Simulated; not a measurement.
DFT, PBE, plane waves, the program's default PAW files: unreconstructed Si(100) slab of 6 layers, 1x1, C adatom, atoms displaced (Si6C), unrelaxed, 7 atoms. Basis and mesh were picked for this test and aren't claimed converged.

- cell: 3.84, 3.84, 28.39 Å; 90, 90, 90°
- distance to the nearest atom: 2.05 to 2.39 Å
- task: single point
- k mesh: 6×6×1
- hamiltonian.xc: pbe
- kind of files: paw
- scf.occupations.method: gaussian
- scf.occupations.width: 0.1 eV
- scf.initial_density.chi_scale: 0.1
- output.forces: true
- binding of workers (--pin): off
- k-point pools (--kpoint-pools): 1
- memory maximum (--max-ram): 8GiB
- accuracy: medium (default)
- basis.precision: auto (default)
- basis.xc_grid: 2 (default)
- scf.eigensolver.kind: auto (default)
- scf.convergence.dr2_threshold: 1e-07 (default)
- scf.lower_state_search: light (default)
- k-points after symmetry: 20
- bands at the start: 21
- electrons: 28
- plane waves at Γ: 8239
- cutoff (eV): 420
- FFT grid: 27×27×192
- symmetry operations: 1

Settings of this run: scf.mixing.algorithm = broyden, scf.mixing.preconditioner = auto, scf.mixing.beta = 0.3, scf.algorithm = auto; 4 threads.

| iteration | dr2 (eV) | Hψ |
|---|---|---|
| 1 | 3.44e2 | 3404 |
| 2 | 1.56e2 | 1019 |
| 3 | 9.75e1 | 1393 |
| 4 | 1.51e1 | 782 |
| 5 | 5.66e1 | 740 |
| 6 | 4.76e0 | 893 |
| 7 | 8.52e1 | 703 |
| 8 | 1.83e1 | 610 |
| 9 | 1.56e1 | 412 |
| 10 | 9.07e0 | 395 |
| 11 | 3.68e-1 | 403 |
| 12 | 3.57e-1 | 638 |
| 13 | 5.14e-1 | 438 |
| 14 | 1.53e-1 | 414 |
| 15 | 3.46e-3 | 404 |
| 16 | 7.26e-4 | 443 |
| 17 | 1.62e-4 | 640 |
| 18 | 1.14e-4 | 610 |
| 19 | 1.56e-5 | 576 |
| 20 | 1.37e-6 | 421 |
| 21 | 2.08e-6 | 672 |
| 22 | 4.04e-7 | 396 |
| 23 | 2.64e-8 | 1600 |

It converged after 23 SCF iterations (all cycles of the run, searches included).

Which change of one setting makes this cycle converge in far fewer steps?

One answer among several that fit: scf.mixing.beta = 0.7 (12 SCF iterations (all cycles of the run, searches included)), all else kept. The other changes of this size gave: scf.mixing.beta = not set (14); scf.mixing.beta = 1 (14); scf.mixing.beta = 0.1 (37). With more settings changed, the fewest of all runs of this system: scf.mixing.algorithm = auto (default), scf.mixing.beta = not set, scf.algorithm = direct_min (9). The first change moves the result by: energy under 0.001 meV/atom, forces (largest component) 0.058 meV/Å. Counts are of single runs.

Keys are those of the program.
